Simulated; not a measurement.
Gas-phase reaction (SMILES): COB(C)C [methoxy(dimethyl)borane] -> [CH2]B(C)OC + H atom; the C-H bond at the site shown breaks (other sites are not compared here).

Geometries: B3LYP-D3(BJ)/def2-TZVP minima from the program, one conformer each, not searched for the lowest. Valence correlation only, unless marked. UHF or UKS for open shells. No spin-orbit coupling. Non-relativistic. Basis-set limits of correlation are two-point, X^-3; Hartree-Fock from the larger set. Thermal terms are rigid-rotor harmonic-oscillator values from B3LYP-D3(BJ) frequencies at 298.15 K and 1 atm. 1 Eh = 627.5095 kcal/mol. Atoms have translation alone.

```tsv
species	E, CCSD(T)/CBS(cc-pVTZ,cc-pVQZ) (Eh)	E, wB97X-V/def2-TZVPD (Eh)	H - E (Eh)
COB(C)C	-219.58883	-219.88604	0.12836
[CH2]B(C)OC	-218.92280	-219.22103	0.11550
H atom	-0.49995	-0.50049	0.00236
```

Q: Work out ΔE and ΔH at 298.15 K at the first level, then ΔH at the second.

A: 
1. ΔE = [(-218.92280) + (-0.49995)] - [(-219.58883)] = 0.16608 Eh = 104.2 kcal/mol at CCSD(T)/CBS(cc-pVTZ,cc-pVQZ).
2. The terms H - E add up to -0.01050 Eh, so ΔH = (0.16608 + (-0.01050))×627.5095 = 97.6 kcal/mol.
3. At wB97X-V/def2-TZVPD the same steps give ΔE = 103.2 and ΔH = 96.6 kcal/mol, a shift of -1.0 from the first level.
4. These values are not checked against measurement here, since the tables used lack a sound gas-phase enthalpy of formation for at least one species.
